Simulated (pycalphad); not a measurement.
Effect of W content in Al-W

CALPHAD calculation (pycalphad, COST 507 light-alloy database (1999)), 1 atm. These are 1990s assessments: newer ones move some temperatures and phases. Phase fractions are per mole of atoms.

```csv
alloy,liquidus (K),first solid,solidus (K),phases at 800 K
Al-1.55W (at.%),1378,AL4W,934,"fcc 0.80, AL12W 0.20"
Al-3.1W (at.%),[?],AL4W,934,[?]
Al-6.2W (at.%),1547,AL4W,934,"AL12W 0.81, fcc 0.19"
```

Complete the blanks.


- Al-3.1W (at.%), liquidus (K): 1469
- Al-3.1W (at.%), phases at 800 K: fcc 0.60, AL12W 0.40

Database names, with the compositions (at.%) that they take in these runs: AL4W: Al 80 W 20; AL12W: Al 92 W 8.
